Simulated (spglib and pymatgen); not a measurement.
Total pair distribution g(r) of the ideal crystal, all pairs weighted alike, broadened by a Gaussian of σ = 0.08 Å:

(r (Å), g(r)): (2.8, 0.00); (2.9, 0.07); (3.0, 1.45); (3.1, 6.52); (3.2, 6.16); (3.3, 1.22); (3.4, 0.11); (3.5, 1.06); (3.6, 3.96); (3.7, 3.09); (3.8, 0.51); (3.9, 0.02); (4.0, 0.00); (4.1, 0.00); (4.2, 0.00); (4.3, 0.00); (4.4, 0.00); (4.5, 0.00); (4.6, 0.00); (4.7, 0.00); (4.8, 0.00); (4.9, 0.04); (5.0, 0.90); (5.1, 3.77); (5.2, 3.34); (5.3, 0.62); (5.4, 0.02); (5.5, 0.00); (5.6, 0.00); (5.7, 0.00); (5.8, 0.10); (5.9, 1.67); (6.0, 5.86)

Pick the candidate that matches the pair distribution.
A) MgTl, Pm-3m (No. 221), a = b = c = 3.6378 Å, α = β = γ = 90.00°
B) TlI, Cmcm (No. 63), a = 4.6755 Å, b = 13.0882 Å, c = 5.2437 Å, α = β = γ = 90.00°
C) TlBr, Fm-3m (No. 225), a = b = c = 6.6841 Å, α = β = γ = 90.00°
D) TlI, Pm-3m (No. 221), a = b = c = 4.2382 Å, α = β = γ = 90.00°

A, MgTl, Pm-3m (No. 221), a = b = c = 3.6378 Å, α = β = γ = 90.00°

Other candidates: TlI, DFT-relaxed, Materials Project mp-22858; TlI, DFT-relaxed, Materials Project mp-23197; TlBr, DFT-relaxed, Materials Project mp-568560.

The structure is the DFT-relaxed one (GGA, GGA+U or r2SCAN) of Materials Project entry mp-11498. Analysis: spglib and pymatgen, 0.01 Å.
